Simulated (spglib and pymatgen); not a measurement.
```
IrRu
1.0
    2.72491     0.00000     0.00000
   -1.36245     2.35984     0.00000
    0.00000     0.00000     4.33070
Ru Ir
1 1
Cartesian
  1.36245   0.78661   0.00000
  0.00000   0.00000   2.16535
```

Compute the reciprocal basis b1, b2, b3 (a_i·b_j = 2π δ_ij).

rows in 1/Å:
```
2.3058  1.3313  0.0000
0.0000  2.6625  0.0000
0.0000  0.0000  1.4508
```

Zone volume 8.907 Å⁻³.

Reduce the Γ-centred 12×12×6 Monkhorst–Pack mesh by symmetry and time reversal: how many points are left?

76 of 864.

Coordinates from mp-974421 of the Materials Project (computed, not measured). Analysis: spglib and pymatgen, 0.01 Å.
